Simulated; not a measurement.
# Se at a quarter monolayer on different metals

How does the change of the work function by Se depend on the metal face under it?

How it was computed: unnamed code, plane waves with PAW datasets (the program's set soft_2), PBE; unreconstructed slabs of 4 or 5 layers at the tabulated experimental lattice constant with the lower two held, one adsorbate in a 2×2 cell relaxed from the site named, 6×6 k-points (12×12 for the clean 1×1 cell), 18 Å of vacuum, dipole correction. The dipole per adsorbate is the change of the cell's dipole; electronegativities are Pauling's.

The runs side by side:

```
     system  starting site  electronegativity, adsorbate less metal  clean (eV)  covered (eV)  change (eV)  dipole per adsorbate (D)
 Se/Pt(111)            fcc                                    +0.27        5.70          4.60        −1.10                     +0.79
 Se/Ir(111)            fcc                                    +0.35        5.49          4.63        −0.86                     +0.59
 Se/Pt(100)         hollow                                    +0.27        5.66          4.92        −0.74                     +0.62
  Se/W(110)         hollow                                    +0.19        4.84          4.53        −0.32                     +0.25
 Se/Rh(111)            fcc                                    +0.27        5.17          4.85        −0.32                     +0.21
 Se/Ni(111)            fcc                                    +0.64        5.07          4.94        −0.13                     +0.07
Se/Ru(0001)            fcc                                    +0.35        5.05          4.91        −0.13                     +0.07
 Se/Ni(100)         hollow                                    +0.64        4.88          4.90        +0.02                     −0.01
 Se/Mo(110)         hollow                                    +0.39        4.60          4.64        +0.04                     −0.06
 Se/Ta(110)         hollow                                    +1.05        4.77          4.84        +0.07                     −0.07
 Se/Al(100)         hollow                                    +0.94        4.29          4.48        +0.19                     −0.12
 Se/Mo(100)         hollow                                    +0.39        3.83          4.03        +0.20                     −0.22
Se/Ti(0001)            fcc                                    +1.01        4.37          4.71        +0.34                     −0.28
  Se/W(100)         hollow                                    +0.19        4.14          4.51        +0.37                     −0.41
 Se/Cu(111)            fcc                                    +0.65        4.79          5.16        +0.38                     −0.21
 Se/Cu(100)         hollow                                    +0.65        4.57          4.95        +0.38                     −0.30
 Se/Cu(110)         hollow                                    +0.65        4.43          4.82        +0.38                     −0.36
 Se/Al(111)            fcc                                    +0.94        4.02          4.41        +0.39                     −0.28
```

**Reading.** The change runs from −1.10 eV (Se/Pt(111)) to +0.39 eV (Se/Al(111)); falls of over 0.15 eV: 5, rises: 8, in between: 5. The covered faces span 4.03 to 5.16 eV and the clean ones 3.83 to 5.70 eV; covered follows clean with a slope of 0.26, where 0 would mean that the adsorbate alone sets the work function and 1 a step that doesn't depend on the clean value; the points scatter about that line by 0.22 eV. A positive dipole has its positive end outwards. Worked for Se/Pt(111): +0.79 D is +0.164 e·Å, one in 26.6 Å², and the Helmholtz step −180.95 V·Å × p/A is −1.12 eV against a change of −1.10 eV; what is left is a shift on the thin slab's other side.

What the numbers leave out: A quarter monolayer means unlike densities on unlike faces. One starting site was run; real layers may sit elsewhere, sink into the surface or rebuild it. Changes under about 0.15 eV are within the error of slabs this thin. Only Ni was run with spin. The table is a selection: not every member that was run is listed.

Measured cost of this study's runs, whether or not they are used above (cutoff 420 eV), on shared hosts:

| run | level | formula | atoms | k-mesh | hardware | runs | wall time |
| --- | --- | --- | --- | --- | --- | --- | --- |
| relaxation of atoms | PBE | various | 4 to 6 | 12×12×1 | 4 threads of Arm Neoverse V2 | 8 | 7.6 to 55 s each |
| relaxation of atoms and DOS | PBE | various | 17 to 21 | 6×6×1 | 4 threads of Arm Neoverse V2 | 4 | 1.9 to 7.7 min each |
| relaxation of atoms | PBE | various | 4 to 5 | 12×12×1 | 4 threads of Intel Xeon Platinum 8375C at 2.90GHz (Ice Lake) | 4 | 11 to 22 s each |
| relaxation of atoms and DOS | PBE | Ir16Se; Cu16Se | 17 | 6×6×1 | 4 threads of Intel Xeon Platinum 8375C at 2.90GHz (Ice Lake) | 2 | 1.7 to 1.9 min each |
| relaxation of atoms | PBE | various | 4 to 37 | 4×4×1 to 12×12×1 | 4 threads of Arm Neoverse V1 | 10 | 10 s to 24 min each |
| relaxation of atoms and DOS | PBE | various | 17 to 18 | 6×6×1 | 4 threads of Arm Neoverse V1 | 6 | 2.4 to 6.4 min each |
| relaxation of atoms | PBE, spin-polarised | Ni; Ni4Se | 4 to 5 | 12×12×1 | 4 threads of AMD EPYC 9R45 (Zen 5) | 2 | 7.3 to 11 s each |
| relaxation of atoms and DOS | PBE, spin-polarised | Ni16Se | 17 | 6×6×1 | 4 threads of AMD EPYC 9R45 (Zen 5) | 1 | 1.7 min |
| relaxation of atoms | PBE, spin-polarised | Ni; Ni36Se; Ni4Se | 4 to 37 | 4×4×1 to 12×12×1 | 4 threads of Arm Neoverse V1 | 3 | 53 s to 52 min each |
| relaxation of atoms and DOS | PBE, spin-polarised | Ni16Se; Ni8Se | 17 to 18 | 6×6×1 | 4 threads of Arm Neoverse V1 | 2 | 11 to 13 min each |
| relaxation of atoms | PBE | Ta; Ta4Se | 4 to 5 | 12×12×1 | 4 threads of Intel Xeon Platinum 8488C (Sapphire Rapids) | 2 | 15 to 42 s each |
| relaxation of atoms and DOS | PBE | Ta16Se | 17 | 6×6×1 | 4 threads of Intel Xeon Platinum 8488C (Sapphire Rapids) | 1 | 4.3 min |
| relaxation of atoms | PBE | Al; Al36Se; Al4Se | 4 to 37 | 4×4×1 to 12×12×1 | 4 threads of Arm Neoverse N1 | 3 | 6.1 s to 3.1 min each |
| relaxation of atoms and DOS | PBE | Al16Se; Al8Se | 17 to 18 | 6×6×1 | 4 threads of Arm Neoverse N1 | 2 | 66 to 94 s each |
| relaxation of atoms | PBE | various | 4 to 37 | 4×4×1 to 12×12×1 | 4 threads of AMD EPYC 7571 | 5 | 30 s to 79 min each |
| relaxation of atoms and DOS | PBE | Ti16Se; Cu16Se; Cu8Se | 17 to 18 | 6×6×1 | 4 threads of AMD EPYC 7571 | 3 | 5 to 22 min each |
| relaxation of atoms | PBE | Cu; Cu4Se | 4 to 5 | 12×12×1 | 4 threads of Intel Xeon Platinum 8581C at 2.10GHz (Emerald Rapids) | 2 | 2.5 to 14 s each |
| relaxation of atoms and DOS | PBE | Cu16Se | 17 | 6×6×1 | 4 threads of Intel Xeon Platinum 8581C at 2.10GHz (Emerald Rapids) | 1 | 71 s |
| relaxation of atoms | PBE | Al; Al4Se; Al36Se | 4 to 37 | 4×4×1 to 12×12×1 | 2 threads of Arm Neoverse N1 | 3 | 8.6 s to 3.8 min each |
| relaxation of atoms and DOS | PBE | Al16Se | 17 | 6×6×1 | 2 threads of Arm Neoverse N1 | 1 | 88 s |

[Logs are printed without paths, hosts, clocks, repeated set-up lines and the standing remarks that a program may print on its own settings, such as how far it seeks lower states.]
